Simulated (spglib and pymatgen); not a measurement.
The cell below is in an arbitrary setting: basis, origin, orientation and order of atoms are not standard.

```cif
data_Co2Ga8Sm2
_chemical_formula_sum 'Co2 Ga8 Sm2'
_space_group_name_H-M_alt 'P 1'
_space_group_IT_number 1
_cell_length_a 10.31628
_cell_length_b 4.10059
_cell_length_c 6.40446
_cell_angle_alpha 90.000
_cell_angle_beta 128.375
_cell_angle_gamma 78.536
loop_
_space_group_symop_operation_xyz
  'x, y, z'
loop_
_atom_site_label
_atom_site_type_symbol
_atom_site_fract_x
_atom_site_fract_y
_atom_site_fract_z
_atom_site_occupancy
Co1 Co 0.08935 0.51414 0.20771 1
Co2 Co 0.98047 0.06858 0.59883 1
Ga1 Ga 0.38293 0.36735 0.50129 1
Ga2 Ga 0.91577 0.60093 0.33580 1
Ga3 Ga 0.91577 0.60093 0.73246 1
Ga4 Ga 0.53491 0.79136 0.40327 1
Ga5 Ga 0.68689 0.21537 0.30525 1
Ga6 Ga 0.15405 0.98179 0.47074 1
Ga7 Ga 0.53491 0.79136 0.90327 1
Ga8 Ga 0.15405 0.98179 0.07408 1
Sm1 Sm 0.76653 0.17555 0.88489 1
Sm2 Sm 0.30329 0.40717 0.92165 1
```

Find the space group, the conventional cell and the occupied Wyckoff positions.

Orthorhombic, point group mmm, Pearson symbol oS24; the primitive cell holds 12 atoms. Sites, in one of the equivalent choices of origin:

Space group Cmcm (No. 63); a = 4.101 Å, b = 15.647 Å, c = 6.404 Å, α = β = γ = 90.00°

| atom | site | symmetry | x | y | z |
|---|---|---|---|---|---|
| Sm | 4c | m2m | 0.0000 | 0.1158 | 0.7500 |
| Ga | 8f | m.. | 0.0000 | 0.6904 | 0.0517 |
| Ga | 4c | m2m | 0.0000 | 0.0760 | 0.2500 |
| Ga | 4b | 2/m.. | 0.0000 | 0.5000 | 0.0000 |
| Co | 4c | m2m | 0.0000 | 0.2228 | 0.2500 |

The structure is the DFT-relaxed one (GGA, GGA+U or r2SCAN) of Materials Project entry mp-22131. Worked out with spglib and pymatgen to 0.01 Å.
